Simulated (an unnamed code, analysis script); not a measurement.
## Easy axis and orbital moments of a zigzag Os chain, bond 2.521 Å

Which way do the moments of a zigzag Os chain, bond 2.521 Å point, and how firm is the answer?

Calculated with the unnamed code; PBE, PAW set soft_1.

In doubt: warnings of the run leave room for a lower electronic state (in some of the runs), so energies may not be the lowest and differences between runs may mislead.

## Step 1: Starting point

The cell holds 2 atoms: 2 Os. Cell: a = 12.000 Å, b = 12.000 Å, c = 3.025 Å, α = 90.0°, β = 90.0°, γ = 90.0°. An idealised lattice of chosen spacing, in vacuum. Vacuum lies along a and b. The structure's axis is c.

## Step 2: Two spin channels first

First a free collinear run, to see which state the typed moments lead to.

input.yaml reads:

```yaml
crystal:
  lattice:
    - [12.0, 0.0, 0.0]
    - [0.0, 12.0, 0.0]
    - [0.0, 0.0, 3.0252]
  atoms:
    - { symbol: Os, position: [0.4159666667, 0.5, 0.0], spin: 1.0 }
    - { symbol: Os, position: [0.5840333333, 0.5, 0.5], spin: -1.0 }
magnetization:
  spin_polarized: true
kpoints:
  mp_grid: { grid: [1, 1, 9] }
hamiltonian:
  xc: pbe
  pseudopotentials: { kind: paw, paw: { folder: soft_1 } }
scf:
  occupations: { method: fermi_dirac, width: 0.1 }
  max_iter: 120
  convergence: { dr2_threshold: 1.0e-08 }
  lower_state_search: "off"
```

Started as:

```bash
> dft run input.yaml --threads 4 --pin off --max-ram 8192MiB --backend cpu --events-out ev --progress --plain --runs-dir out
```

Numbers of over 12 decimals in the logs are rounded to 6 here.

Log:

```text
Engine: dft, aarch64-unknown-linux-gnu
Pseudopotentials: kind: paw
Pseudopotential: Os, paw, valence charge 16, recommended cutoff 420 eV (normal), soft_1/Os.paw
Functional definition: PBE
  parameter kappa = 0.804
  parameter beta = 0.066725
  exchange = pbe_x(kappa = kappa, mu = beta*pi^2/3)
  correlation = pbe_c(beta = beta)
Crystal: 2 atoms, lattice volume = 435.629 Å³
Basis set: ecut = 420 eV, 8475 PW (Γ)
Bands: 21, of which v1, the nominal top of the filled ones, is band 16 counted from 1 (15 counted from 0)
Symmetry: 4 space group operations
Space group: Pmm2 (ITA 25), of the structure as read, at distance tolerance 7.6e-5 Å
Magnetic group: BNS 51.293 (UNI 391), of the structure as read, at distance tolerance 7.6e-5 Å
k-points: 5 of 9
Non-local potential: Os, projectors of the file, l = 0: 3, l = 1: 2, l = 2: 2, l = 3: 1
PAW form: soft (Blöchl's): semilocal exchange-correlation on the pseudo side does not see the compensation charge
PAW one-centre angular grid: Os, 590 points (default); XC on 64 Gauss nodes
Initial density: superposition of atomic densities (neutral atoms: chi_scale 0, normalization atom)
Starting moments: Σ|m| = 2 μB on 2 of 2 sites
Starting magnetic order: antiferromagnet; an inversion exchanges its spin sublattices: spin-degenerate at every k-point
Initial wavefunctions: pseudopotential atomic-orbital guess
Functional: x = pbe(κ = 0.804, μ = 0.219515), c = pbe(β = 0.066725)
SCF iter   1: F=—  HF=-22763.817230 eV  |F-HF|=—  |Δ(HF+E_count)|=         —  Δρ=1.36e-2 (↑1.36e-2 ↓1.36e-2)  dr2=4.89e0  dr2_m=3.26e-1  M=0.000 μB ∫|m|=1.182 μB  β_m=0.30  ethr=3.10e-3  ⟨swp⟩=7.0  Hψ=1042  notcnv=0
preconditioner: auto → LDOS  [metal: Δε(μ)=0.075 eV  Ē_g=3.916 eV  σ=0.100 eV  W_gap=0.18  n_scr=36 (ndim 8)  ℏωp=7.1 eV  f_vac=0.781  D(μ)=8.09/eV (n_scr^D=36)]
spin=Collinear: LDOS preconditioning applied to the charge; magnetization (m = ρ↑ − ρ↓) channel mixes plain (no charge-response kernel on spin).
SCF iter   2: F=—  HF=-22762.883470 eV  |F-HF|=—  |Δ(HF+E_count)|=   9.34e-1  Δρ=8.29e-3 (↑8.29e-3 ↓8.29e-3)  dr2=1.22e0  dr2_m=1.57e-1  M=-0.000 μB ∫|m|=1.247 μB  β_m=0.30  ethr=3.10e-3  ⟨swp⟩=2.2  Hψ=422  notcnv=0
SCF iter   3: F=—  HF=-22762.670717 eV  |F-HF|=—  |Δ(HF+E_count)|=   2.13e-1  Δρ=4.85e-3 (↑4.85e-3 ↓4.85e-3)  dr2=8.98e-2  dr2_m=7.36e-2  M=-0.000 μB ∫|m|=1.350 μB  β_m=0.30  ethr=3.10e-3  ⟨swp⟩=2.0  Hψ=340  notcnv=0
SCF iter   4: F=—  HF=-22762.691310 eV  |F-HF|=—  |Δ(HF+E_count)|=   2.06e-2  Δρ=3.45e-3 (↑3.45e-3 ↓3.45e-3)  dr2=8.02e-2  dr2_m=4.07e-2  M=-0.000 μB ∫|m|=1.315 μB  β_m=0.30  ethr=2.81e-4  ⟨swp⟩=2.0  Hψ=420  notcnv=0
SCF iter   5: F=—  HF=-22762.690083 eV  |F-HF|=—  |Δ(HF+E_count)|=   1.23e-3  Δρ=2.39e-3 (↑2.39e-3 ↓2.39e-3)  dr2=6.35e-3  dr2_m=2.11e-2  M=-0.000 μB ∫|m|=1.340 μB  β_m=1.00  ethr=2.51e-4  ⟨swp⟩=2.0  Hψ=280  notcnv=0
SCF iter   6: F=—  HF=-22762.701398 eV  |F-HF|=—  |Δ(HF+E_count)|=   1.13e-2  Δρ=7.56e-4 (↑7.56e-4 ↓7.54e-4)  dr2=2.12e-3  dr2_m=1.58e-3  M=-0.001 μB ∫|m|=1.402 μB  β_m=1.00  ethr=1.99e-5  ⟨swp⟩=2.0  Hψ=344  notcnv=0
SCF iter   7: F=—  HF=-22762.704733 eV  |F-HF|=—  |Δ(HF+E_count)|=   3.33e-3  Δρ=7.72e-4 (↑7.72e-4 ↓7.65e-4)  dr2=3.24e-3  dr2_m=1.31e-3  M=-0.001 μB ∫|m|=1.479 μB  β_m=1.00  ethr=6.64e-6  ⟨swp⟩=2.0  Hψ=342  notcnv=0
SCF iter   8: F=—  HF=-22762.707168 eV  |F-HF|=—  |Δ(HF+E_count)|=   2.43e-3  Δρ=5.92e-4 (↑5.91e-4 ↓5.92e-4)  dr2=2.84e-3  dr2_m=4.18e-4  M=-0.002 μB ∫|m|=1.525 μB  β_m=1.00  ethr=6.64e-6  ⟨swp⟩=2.0  Hψ=344  notcnv=0
SCF iter   9: F=—  HF=-22762.707508 eV  |F-HF|=—  |Δ(HF+E_count)|=   3.40e-4  Δρ=5.77e-4 (↑5.77e-4 ↓5.52e-4)  dr2=1.14e-3  dr2_m=8.17e-4  M=-0.004 μB ∫|m|=1.592 μB  β_m=1.00  ethr=6.64e-6  ⟨swp⟩=2.1  Hψ=313  notcnv=0
SCF iter  10: F=—  HF=-22762.708483 eV  |F-HF|=—  |Δ(HF+E_count)|=   9.75e-4  Δρ=4.07e-4 (↑4.07e-4 ↓3.66e-4)  dr2=1.78e-4  dr2_m=5.65e-4  M=-0.008 μB ∫|m|=1.650 μB  β_m=1.00  ethr=3.55e-6  ⟨swp⟩=2.0  Hψ=344  notcnv=0
[...]
spin-set hold was let go at iteration 30 (at or past its limit, not by a criterion on the site moments or on the charge that they waited for): the magnetisation degrees of freedom join the quasi-Newton model from the next iteration; the mixer history was flushed
[...]
SCF iter  40: F=—  HF=-22762.422465 eV  |F-HF|=—  |Δ(HF+E_count)|=   2.60e-1  Δρ=1.51e-2 (↑9.82e-3 ↓1.51e-2)  dr2=5.93e-1  dr2_m=5.39e-1  M=-5.626 μB ∫|m|=5.768 μB  β_m=0.81  ethr=5.56e-7  ⟨swp⟩=4.0  Hψ=601  notcnv=0
SCF iter  41: F=—  HF=-22763.071028 eV  |F-HF|=—  |Δ(HF+E_count)|=   6.49e-1  Δρ=2.19e-3 (↑1.55e-3 ↓2.19e-3)  dr2=1.15e-2  dr2_m=1.24e-2  M=-4.703 μB ∫|m|=4.782 μB  β_m=0.99  ethr=5.56e-7  ⟨swp⟩=4.9  Hψ=783  notcnv=0
SCF iter  42: F=—  HF=-22763.082766 eV  |F-HF|=—  |Δ(HF+E_count)|=   1.17e-2  Δρ=6.77e-4 (↑6.18e-4 ↓6.77e-4)  dr2=8.27e-4  dr2_m=1.24e-3  M=-4.478 μB ∫|m|=4.545 μB  β_m=0.94  ethr=5.56e-7  ⟨swp⟩=3.6  Hψ=644  notcnv=0
SCF iter  43: F=—  HF=-22763.084063 eV  |F-HF|=—  |Δ(HF+E_count)|=   1.30e-3  Δρ=3.90e-4 (↑3.04e-4 ↓3.90e-4)  dr2=3.25e-4  dr2_m=3.34e-4  M=-4.515 μB ∫|m|=4.585 μB  β_m=0.97  ethr=5.56e-7  ⟨swp⟩=2.4  Hψ=435  notcnv=0
SCF iter  44: F=—  HF=-22763.084428 eV  |F-HF|=—  |Δ(HF+E_count)|=   3.65e-4  Δρ=6.49e-5 (↑6.49e-5 ↓6.40e-5)  dr2=4.17e-5  dr2_m=2.77e-6  M=-4.548 μB ∫|m|=4.620 μB  β_m=0.95  ethr=5.56e-7  ⟨swp⟩=2.1  Hψ=389  notcnv=0
SCF iter  45: F=—  HF=-22763.084423 eV  |F-HF|=—  |Δ(HF+E_count)|=   5.33e-6  Δρ=3.53e-5 (↑2.56e-5 ↓3.53e-5)  dr2=7.90e-6  dr2_m=1.19e-6  M=-4.547 μB ∫|m|=4.619 μB  β_m=0.90  ethr=1.30e-7  ⟨swp⟩=2.0  Hψ=292  notcnv=0
SCF iter  46: F=—  HF=-22763.084612 eV  |F-HF|=—  |Δ(HF+E_count)|=   1.89e-4  Δρ=2.40e-5 (↑2.40e-5 ↓1.49e-5)  dr2=5.27e-6  dr2_m=9.96e-7  M=-4.546 μB ∫|m|=4.619 μB  β_m=0.86  ethr=2.47e-8  ⟨swp⟩=2.3  Hψ=365  notcnv=0
SCF iter  47: F=—  HF=-22763.084613 eV  |F-HF|=—  |Δ(HF+E_count)|=   9.89e-7  Δρ=1.69e-5 (↑1.69e-5 ↓1.50e-5)  dr2=3.06e-6  dr2_m=3.85e-7  M=-4.546 μB ∫|m|=4.618 μB  β_m=0.93  ethr=1.65e-8  ⟨swp⟩=1.9  Hψ=282  notcnv=0
SCF iter  48: F=—  HF=-22763.084613 eV  |F-HF|=—  |Δ(HF+E_count)|=   9.35e-8  Δρ=2.82e-6 (↑2.82e-6 ↓2.26e-6)  dr2=1.75e-7  dr2_m=7.31e-9  M=-4.545 μB ∫|m|=4.617 μB  β_m=0.81  ethr=9.56e-9  ⟨swp⟩=2.2  Hψ=305  notcnv=0
SCF iter  49: F=-22763.084613 eV  HF=-22763.084613 eV  |F-HF|=3.71e-10  |Δ(HF+E_count)|=   5.72e-9  Δρ=1.02e-6 (↑1.02e-6 ↓6.68e-7)  dr2=7.23e-9  dr2_m=1.62e-9  M=-4.545 μB ∫|m|=4.617 μB  ethr=3.13e-11  ⟨swp⟩=1.4  Hψ=600  notcnv=0
WARN: the starting moments were not kept: 1 of 2 ended reversed and 1 kept their direction, counting a site from 0.1 of the cell's largest site moment. The largest reversed, site 0 (counted from 0, in the order of the report's site_moments_mub), started with +1.0 μB and closes at -1.6e0 μB in its sphere. The starting moments cancel, and the net magnetisation is 4.6e0 μB in size, over 0.1 of its absolute magnetisation [...]
SCF 1 converged in 49 iterations: F = -22763.084613 eV  dr2 = 7.23e-9
  greatest PAW one-centre occupation: 1.000 electrons in one spin orbital (limit 2), on the Os atom at site 1 (counted from 0), in its partial waves of l = 0
SCF converged after 49 iterations
Magnetization: -4.5447 μB (13.7276 up, 18.2724 down)
Absolute magnetization: 4.6172 μB (∫|ρ↑−ρ↓|, with the PAW one-centre terms)
Spin contamination: 0.0196 ħ² per cell (⟨S²⟩ above its minimum at these occupations)
Per-site moments (μB) at R_I (Å): [(-1.572028, 1.039912), (-1.571976, 1.039912)]
Free energy (F): -22763.084613 eV
Harris-Foulkes:  -22763.084613 eV  (|F-HF|=3.71e-10)
Internal energy: -22762.968935 eV  (E = F + TS)
E sigma→0 (E₀):  -22763.026774 eV
Entropy (-TS):   -0.115678 eV (-57.839 meV/atom)
Fermi energy:    -2.666469 eV
--- Per-component energies (eV) ---
  E_band       = -1005.151309
  E_kinetic    = 970.473952
  E_local      = -11965.932659  (includes V_loc(G=0)·N_el)
  E_nonlocal   = 400.598822
  E_hartree    = 5284.282931
  E_xc         = -456.679917
  E_vxc        = -477.212905  (∫ρ·V_xc dr)
  E_paw        = -18095.902264  (= ΣΔE_a)
  E_vpaw       = -501.644821  (= ΣTr[D̂ρ^β])
  E_aug_tail   = 0.000930  (compensation charges beyond the density's cutoff)
  E_ewald      = 1100.189269
  E_smearing   = -0.115678  (= −TS)
  E_closure    = 0.000000  (closes the sum)
  Σ components = -22763.084613   (vs F -22763.084613, Δ=0.00e0)
```

Run time: 12 s. Hardware: 4 threads of Arm Neoverse V1, shared host; peak memory 0.59 GiB.

Spin moment in the atom's sphere by atom:

```csv
atom,spin moment in the atom's sphere (μB)
Os1,-1.57
Os2,-1.57
```

Tables count atoms from 1; parts of the log count from 0.

The run ends ferromagnetic, with a net moment of -4.54 μB a cell. The run left the order that was typed.

## Step 3: The same state on a denser mesh

Levels at the Fermi energy are partly filled, so moments and energy differences can hang on the k-mesh, and the state is solved again on a denser one.

input.yaml, the sections that differ from step 2:

```yaml
crystal:
  lattice:
    - [12.0, 0.0, 0.0]
    - [0.0, 12.0, 0.0]
    - [0.0, 0.0, 3.0252]
  atoms:
    - { symbol: Os, position: [0.4159666667, 0.5, 0.0], spin: -1.57 }
    - { symbol: Os, position: [0.5840333333, 0.5, 0.5], spin: -1.57 }
kpoints:
  mp_grid: { grid: [1, 1, 35] }
basis:
  ecutwfc: 420.0
checkpoint:
  read: start
  write: ck
  compress: false
  write_wavefunctions: false
  write_every: 100000
# magnetization, hamiltonian, scf: as in step 2
```

Log:

```text
[...]
Magnetization: -4.5103 μB (13.7448 up, 18.2552 down)
Absolute magnetization: 4.5847 μB (∫|ρ↑−ρ↓|, with the PAW one-centre terms)
[...]
Per-site moments (μB) at R_I (Å): [(-1.562668, 1.039912), (-1.562668, 1.039912)]
Free energy (F): -22763.079817 eV
[...]
Internal energy: -22762.957564 eV  (E = F + TS)
E sigma→0 (E₀):  -22763.018690 eV
Entropy (-TS):   -0.122253 eV (-61.126 meV/atom)
Fermi energy:    -2.660112 eV
[...]
[key lines of the parts left out:]
SCF converged after 7 iterations
```

Run time: 4.8 s. Hardware: 4 threads; peak memory 0.76 GiB; 18 s of CPU time.

Spin moment in the atom's sphere by atom:

```csv
atom,spin moment in the atom's sphere (μB)
Os1,-1.56
Os2,-1.56
```

The run ends ferromagnetic, with a net moment of -4.51 μB a cell, against -4.54 μB on the first mesh.

The folder named start holds the saved collinear state.

## Step 4: Moments along the chain, mesh 1×1×24

Spin–orbit coupling ties the moments to the lattice. One self-consistent run is made for each direction, alike in all else, and the energies are subtracted.

input.yaml, the sections that differ from step 3:

```yaml
crystal:
  lattice:
    - [12.0, 0.0, 0.0]
    - [0.0, 12.0, 0.0]
    - [0.0, 0.0, 3.0252]
  atoms:
    - { symbol: Os, position: [0.4159666667, 0.5, 0.0], spin: 1.56, spin_axis: [0.0, 0.0, -1.0] }
    - { symbol: Os, position: [0.5840333333, 0.5, 0.5], spin: 1.56, spin_axis: [0.0, 0.0, -1.0] }
kpoints:
  mp_grid: { grid: [1, 1, 24] }
hamiltonian:
  xc: pbe
  noncollinear_xc: locally_collinear
  pseudopotentials: { kind: paw_fr, paw: { folder: soft_1 } }
magnetization:
  noncollinear: true
  spin_orbit: true
output:
  hubbard: { sites: [{ species: Os, l: d }] }
  write_density: true
  write_potential: true
  elf: true
  volumetric_format: npy
# scf, basis: as in step 3
# checkpoint: removed
```

Started as:

```bash
> dft run input.yaml --threads 2 --pin off --max-ram 4096MiB --backend cpu --events-out ev --progress --plain --runs-dir out
```

Log:

```text
[...]
Crystal: 2 atoms, lattice volume = 435.629 Å³
Basis set: ecut = 420 eV, 8475 PW (Γ)
Bands: 40, of which v1, the nominal top of the filled ones, is band 32 counted from 1 (31 counted from 0)
Symmetry: 4 space group operations + 4 with time reversal
[...]
k-points: 13 of 24
Projection manifold: j_resolved (fully-relativistic pseudo-atomic orbitals)
[...]
Starting moments: Σ|m| = 3.12 μB on 2 of 2 sites
[...]
SCF iter   1: F=—  HF=-22822.544983 eV  |F-HF|=—  |Δ(HF+E_count)|=         —  Δρ=2.67e-2  dr2=4.57e0  dr2_m=7.13e-1  ethr=3.10e-3  |M|=2.30e0 ∫|m|=2.31e0 μB  |m|>n=1.8e-1 m-floor=0.0e0 τ_xc=2.7e-48  β_m=0.30  ⟨swp⟩=8.2  Hψ=2553  notcnv=0
[...]
SCF iter  11: F=—  HF=-22821.796718 eV  |F-HF|=—  |Δ(HF+E_count)|=   1.87e-3  Δρ=8.85e-4  dr2=3.96e-4  dr2_m=1.01e-3  ethr=2.50e-7  |M|=3.71e0 ∫|m|=3.78e0 μB  |m|>n=7.7e-2 m-floor=0.0e0 τ_xc=9.1e-18  β_m=0.30  ⟨swp⟩=3.0  Hψ=1028  notcnv=0
[...]
spin-set hold released at iteration 11 (site moments contracting): the magnetisation degrees of freedom join the quasi-Newton model from the next iteration; the mixer history was flushed
SCF iter  12: F=—  HF=-22821.797630 eV  |F-HF|=—  |Δ(HF+E_count)|=   9.13e-4  Δρ=8.19e-4  dr2=1.66e-4  dr2_m=8.19e-4  ethr=2.50e-7  |M|=3.73e0 ∫|m|=3.80e0 μB  |m|>n=7.9e-2 m-floor=0.0e0 τ_xc=9.5e-18  β_m=0.61  ⟨swp⟩=2.1  Hψ=859  notcnv=0
[...]
SCF iter  23: F=-22821.800307 eV  HF=-22821.800318 eV  |F-HF|=1.12e-5  |Δ(HF+E_count)|=   1.23e-8  Δρ=1.14e-6  dr2=2.74e-9  dr2_m=3.20e-9  ethr=9.60e-12  |M|=3.90e0 ∫|m|=3.97e0 μB  |m|>n=5.9e-2 m-floor=0.0e0 τ_xc=1.2e-17  ⟨swp⟩=1.0  Hψ=1686  notcnv=0
SCF 1 converged in 23 iterations: F = -22821.800307 eV  dr2 = 2.74e-9
[...]
WARN: The output density's exchange-correlation potential varies sharply where the density is thin. Do not read a vacuum level from v_tot or v_xc, or from such a field of the output density. On a cell that repeats whose density bears no net charge and no dipole along the vacuum's axis use v_es (v_loc + v_h of the components); under efield.dipole_correction with no amplitude use v_es + v_field, which holds any externa [...]
SCF converged after 23 iterations
Stability not checked: this state was not tested for a lower state beside it, because this non-collinear magnet's GGA is evaluated by the locally collinear projection, under which the energy is not smooth in the magnetisation (locally_collinear_gga; see scf.lower_state_search)
Magnetization: |M| = 3.8973 μB,  M = (+0.0000, +0.0000, -3.8973) μB
Absolute magnetization: 3.9717 μB (∫|m|, with the PAW one-centre terms)
  site 0: m = (+0.0000, -0.0000, -1.3198) μB, |m| = 1.3198 μB  (R = 1.04 Å)
  site 1: m = (-0.0000, -0.0000, -1.3198) μB, |m| = 1.3198 μB  (R = 1.04 Å)
Free energy (F): -22821.800307 eV
[...]
Internal energy: -22821.658605 eV  (E = F + TS)
E sigma→0 (E₀):  -22821.729456 eV
Entropy (-TS):   -0.141702 eV (-70.851 meV/atom)
Fermi energy:    -2.696899 eV
[...]
--- Band table (eV; the first three rows and the last of 13) ---
  k-point 0: bands = [... 28 lower, -3.6687, -3.3954, -3.3561, -2.7171, -2.5036, -2.4646, -2.4185, -1.9752, ... 4 higher]
  k-point 1: bands = [... 28 lower, -3.6160, -3.3494, -3.2832, -2.7298, -2.6054, -2.4475, -2.4106, -1.9711, ... 4 higher]
  k-point 2: bands = [... 28 lower, -3.6086, -3.2260, -3.1456, -2.8353, -2.7720, -2.4705, -2.3078, -1.9747, ... 4 higher]
  k-point 12: bands = [... 28 lower, -3.1089, -3.1089, -2.3720, -2.3720, -2.2969, -2.2969, -1.6658, -1.6658, ... 4 higher]
--- Occupation matrices: 2 shells (Löwdin-built; ε = 2.00e-2, provisional) ---
  Os0 d_5D: site group C2v (mm2)
  Os0 d_5D spinor Tr n = 6.7226  λ = 0.311 0.459 0.468 0.538 0.611 0.756 0.772 0.922 0.924 0.962  [x2-y2 0.53 E1/2(1.00) | 2× yz 0.46 E1/2(1.00) | x2-y2 0.40 E1/2(1.00) | xz 0.74 E1/2(1.00) | 2× xz 0.47 E1/2(1.00) | 2× yz 0.44 E1/2(1.00) | x2-y2 0.48 E1/2(1.00)]
  Os1 d_5D: site group C2v (mm2)
[...]
Tr n, λ and their labels are of the run-group-symmetrised matrices; stabiliser: 8 of 16 elements of G0×{1,Θ} (closed), max defect 1.8e-15 at τ = 4.2e-3
```

It took 1.9 min on 2 threads; peak memory 1.3 GiB.

It ends ferromagnetic, with 1.32 μB on the largest site. The orbital moment of Os no. 1 has a size of 0.36 μB.

Orbital moment of the d or f shell by atom:

```csv
atom,x (μB),y (μB),z (μB),size
Os1,0.000,0.000,-0.357,0.357
Os2,0.000,0.000,-0.357,0.357
```

## Step 5: Moments across, x, mesh 1×1×24

input.yaml, the sections that differ from step 4:

```yaml
crystal:
  lattice:
    - [12.0, 0.0, 0.0]
    - [0.0, 12.0, 0.0]
    - [0.0, 0.0, 3.0252]
  atoms:
    - { symbol: Os, position: [0.4159666667, 0.5, 0.0], spin: 1.56, spin_axis: [-1.0, 0.0, 0.0] }
    - { symbol: Os, position: [0.5840333333, 0.5, 0.5], spin: 1.56, spin_axis: [-1.0, 0.0, 0.0] }
output:
  hubbard: { sites: [{ species: Os, l: d }] }
# kpoints, hamiltonian, scf, basis, magnetization: as in step 4
```

Log:

```text
Engine: dft, aarch64-unknown-linux-gnu
Pseudopotentials: kind: paw_fr
Pseudopotential: Os, paw, valence charge 16, recommended cutoff 420 eV (normal), soft_1/Os.paw
Functional definition: PBE
  parameter kappa = 0.804
  parameter beta = 0.066725
  exchange = pbe_x(kappa = kappa, mu = beta*pi^2/3)
  correlation = pbe_c(beta = beta)
Crystal: 2 atoms, lattice volume = 435.629 Å³
Basis set: ecut = 420 eV, 8475 PW (Γ)
Bands: 40, of which v1, the nominal top of the filled ones, is band 32 counted from 1 (31 counted from 0)
[...]
SCF iter 115: F=—  HF=-22821.836624 eV  |F-HF|=—  |Δ(HF+E_count)|=   7.10e-6  Δρ=1.44e-5  dr2=2.23e-8  dr2_m=2.96e-7 (ungated)  ethr=7.26e-12  |M|=3.61e0 ∫|m|=3.72e0 μB  |m|>n=5.5e-2 m-floor=0.0e0 τ_xc=1.5e-17  β_m=0.30  ⟨swp⟩=4.8  Hψ=1781  notcnv=0
SCF iter 116: F=—  HF=-22821.836623 eV  |F-HF|=—  |Δ(HF+E_count)|=   8.70e-7  Δρ=1.16e-5  dr2=2.45e-9  dr2_m=1.82e-7 (ungated)  ethr=7.26e-12  |M|=3.61e0 ∫|m|=3.72e0 μB  |m|>n=5.5e-2 m-floor=0.0e0 τ_xc=1.5e-17  β_m=0.24  ⟨swp⟩=2.3  Hψ=2707  notcnv=0
Error: SIGTERM received: cancelled by the caller after 116 completed SCF iterations
```

Elapsed: 14 min, on 2 threads; peak memory 1.5 GiB.

The run was cut off at the time left to it in the session, and no result is taken from it.

## Step 6: Moments across, y, mesh 1×1×24

input.yaml, the sections that differ from step 5:

```yaml
crystal:
  lattice:
    - [12.0, 0.0, 0.0]
    - [0.0, 12.0, 0.0]
    - [0.0, 0.0, 3.0252]
  atoms:
    - { symbol: Os, position: [0.4159666667, 0.5, 0.0], spin: 1.56, spin_axis: [0.0, -1.0, 0.0] }
    - { symbol: Os, position: [0.5840333333, 0.5, 0.5], spin: 1.56, spin_axis: [0.0, -1.0, 0.0] }
# kpoints, hamiltonian, scf, basis, magnetization, output: as in step 5
```

Log:

```text
[...]
Crystal: 2 atoms, lattice volume = 435.629 Å³
Basis set: ecut = 420 eV, 8475 PW (Γ)
Bands: 40, of which v1, the nominal top of the filled ones, is band 32 counted from 1 (31 counted from 0)
Symmetry: 4 space group operations + 4 with time reversal
[...]
k-points: 13 of 24
Projection manifold: j_resolved (fully-relativistic pseudo-atomic orbitals)
[...]
--- Occupation matrices: 2 shells (Löwdin-built; ε = 2.00e-2, provisional) ---
  Os0 d_5D: site group C2v (mm2)
  Os0 d_5D spinor Tr n = 6.7212  λ = 0.344 0.408 0.510 0.519 0.644 0.694 0.807 0.900 0.948 0.948  [x2-y2 0.68 E1/2(1.00) | xy 0.71 E1/2(1.00) | 2× yz 0.37 E1/2(1.00) | xz 0.79 E1/2(1.00) | xz 0.59 E1/2(1.00) | z2 0.48 E1/2(1.00) | yz 0.66 E1/2(1.00) | 2× x2-y2 0.41 E1/2(1.00)]
  Os1 d_5D: site group C2v (mm2)
[...]
[key lines of the parts left out:]
SCF converged after 37 iterations
Magnetization: |M| = 3.6749 μB,  M = (+0.0000, -3.6749, -0.0000) μB
Free energy (F): -22821.855286 eV
Fermi energy:    -2.680908 eV
```

Wall time 3.2 min (2 threads); peak memory 1.2 GiB; 6.3 min of CPU time.

It ends ferromagnetic, with 1.25 μB on the largest site. The orbital moment of Os no. 1 has a size of 0.14 μB.

For the largest orbital moment of the d or f shell, step 4 gave 0.357 μB; this run, with direction across, y, gives 0.141 μB (-61 %).

(Continued in part 2 of 2.)

[Logs and program files are shortened in this print: banners, set-up blocks, solver, clock and traceback lines can be left out without a mark of their own.]

[Logs are printed without paths, hosts, clocks, repeated set-up lines and the standing remarks that a program may print on its own settings, such as how far it seeks lower states.]

[Hosts, paths, dates, database ids (printed as entryN), source tags and the programs' standing remarks are cut or masked in the printed files.]
